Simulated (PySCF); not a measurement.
Gas-phase reaction: 2 AlCl₃.NH₃ + AlH₃ → 4 H + 2 AlCl₂NH₂ + AlHCl₂

Method: PySCF energies (xtb for GFN2) plus ideal-gas RRHO corrections (1 bar). † marks an energy on the PBE0/def2-TZVP geometry and frequencies; other levels use their own. CCSD(T) freezes the core. Open shells (unrestricted): H (multiplicity 2); the rest are closed-shell singlets. GFN2 has no spin-polarisation term. Adducts (AlCl₃.NH₃) have no counterpoise correction, and HF, PBE, BLYP, B3LYP and PBE0 lack dispersion. AlH₃, AlCl₂NH₂, AlHCl₂: computed as isolated molecules; such fragments, hydroxides, amides, oligomers or adducts are transient or little studied in the gas. CCSD(T) isn't extrapolated to the basis-set limit. The harmonic model lacks anharmonicity and excited electronic states, which grow with temperature; levels with a mode under 35 cm⁻¹ are left out. Soft modes under 120 cm⁻¹ make the harmonic entropy rough for AlCl₃.NH₃.

ΔH° and ΔS° at 298 K: CCSD(T)/def2-SVP† 971 kJ, 442 J/K; GFN2-xTB 1061 kJ, 428 J/K; HF/def2-TZVP† 765 kJ, 442 J/K; PBE0/def2-QZVP† 941 kJ, 442 J/K.

Q: With the heat capacities included, give log10 K (1 bar) at 500, 800, 1200, 1400, 2000 K from CCSD(T)/def2-SVP†, GFN2-xTB, HF/def2-TZVP†, PBE0/def2-QZVP†.

A: 
```tsv
T (K)	CCSD(T)/def2-SVP†	GFN2-xTB	HF/def2-TZVP†	PBE0/def2-QZVP†
500	-78.0	-88.2	-56.6	-74.9
800	-39.5	-46.2	-26.1	-37.5
1200	-17.9	-22.7	-8.9	-16.6
1400	-11.7	-16.0	-4.0	-10.6
2000	-0.5	-3.9	4.9	0.3
```
